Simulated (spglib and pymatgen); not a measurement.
Space group Pnma (No. 62); a = 17.659 Å, b = 6.801 Å, c = 6.513 Å, α = β = γ = 90.00°

```
atom  site  symmetry       x       y       z
----  ----  --------  ------  ------  ------
Rb      4c       .m.  0.2941  0.2500  0.4699
P       4c       .m.  0.0973  0.2500  0.2184
Pb      4c       .m.  0.0184  0.2500  0.7117
S       4c       .m.  0.1601  0.2500  0.9551
S       4c       .m.  0.4827  0.2500  0.3461
S       8d         1  0.1208  0.0070  0.3932
```

The cell is strained by +3 % along [110]; perpendicular directions and fractional coordinates are kept.

Q: What space group results, and how do the sites split?

A: Monoclinic, point group 2/m (order 4, from 8), Pearson symbol mP28. Sites in one of the equivalent settings:

Space group P2₁/c (No. 14); a = 6.8281 Å, b = 6.5132 Å, c = 18.1212 Å, α = γ = 90.00°, β = 91.14°

```json
[
 {"atom": "Rb", "site": "4e", "symmetry": "1", "x": "0.2500", "y": "0.9699", "z": "0.2059"},
 {"atom": "P", "site": "4e", "symmetry": "1", "x": "0.7500", "y": "0.2184", "z": "0.0973"},
 {"atom": "Pb", "site": "4e", "symmetry": "1", "x": "0.2500", "y": "0.2117", "z": "0.4816"},
 {"atom": "S", "site": "4e", "symmetry": "1", "x": "0.2500", "y": "0.4551", "z": "0.3399"},
 {"atom": "S", "site": "4e", "symmetry": "1", "x": "0.2500", "y": "0.8461", "z": "0.0173"},
 {"atom": "S", "site": "4e", "symmetry": "1", "x": "0.5070", "y": "0.3932", "z": "0.1208"},
 {"atom": "S", "site": "4e", "symmetry": "1", "x": "0.0070", "y": "0.8932", "z": "0.3792"}
]
```

Structure: Materials Project mp-1193252, relaxed with DFT. Analysis: spglib and pymatgen, 0.01 Å.
